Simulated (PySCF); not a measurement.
Gas-phase reaction: 4 SnH3Cl = 3 SnH2 + SnCl4 + 6 H

Method: PySCF energies plus ideal-gas RRHO corrections (1 bar). † marks an energy on the PBE0/def2-TZVP geometry and frequencies; other levels use their own. Open shells (unrestricted): H (multiplicity 2); the rest are closed-shell singlets. Sn: scalar-relativistic def2 core potential, no spin-orbit coupling. SnH3Cl, SnH2: computed as isolated molecules; such fragments, hydroxides, amides, oligomers or adducts are transient or little studied in the gas.

M06-2X/def2-TZVP† gives ΔH°(298 K) = 1553 kJ.

What do PBE0/def2-TZVP, PBE/def2-SVP, BLYP/def2-TZVP† give?

PBE0/def2-TZVP: 1537 kJ; PBE/def2-SVP: 1484 kJ; BLYP/def2-TZVP†: 1483 kJ. For scale, ΔH°(298 K) is 1553 kJ at this level, 1578 kJ at ωB97M-V/def2-TZVP†, and runs from 1273 to 1720 kJ over the 18 levels computed.
